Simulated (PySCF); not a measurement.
Ligand exchange on a metal centre used in film growth or etching (Ti Br-H). Gas-phase values, no solvent.

The charge on the central atom (Mulliken) from two functionals at the same geometries (TPSS-D3(BJ)/def2-SVP), both in PySCF: PBE-D3(BJ)/def2-TZVP and B3LYP-D3(BJ)/def2-TZVP. B3LYP has the VWN-RPA correlation part, as in Gaussian. 

```
species                                  PBE-D3(BJ)/def2-TZVP (e)  B3LYP-D3(BJ)/def2-TZVP (e)
---------------------------------------  ------------------------  --------------------------
0 of 4 Br replaced by H ([Ti(Br)4])                          0.83                        0.95
1 of 4 Br replaced by H                                      0.78                        0.88
2 of 4 Br replaced by H ([Ti(Br)2(H)2])                      0.72                        0.80
3 of 4 Br replaced by H ([Ti(Br)(H)3])                       0.64                        0.71
4 of 4 Br replaced by H ([Ti(H)4])                           0.55                        0.61
```

Over these rows, drawn at random from the members with no instability flagged (it was tested for open shells, ions and some series alone), PBE minus B3LYP-D3(BJ): mean -0.09 e, from -0.12 e to -0.06 e.
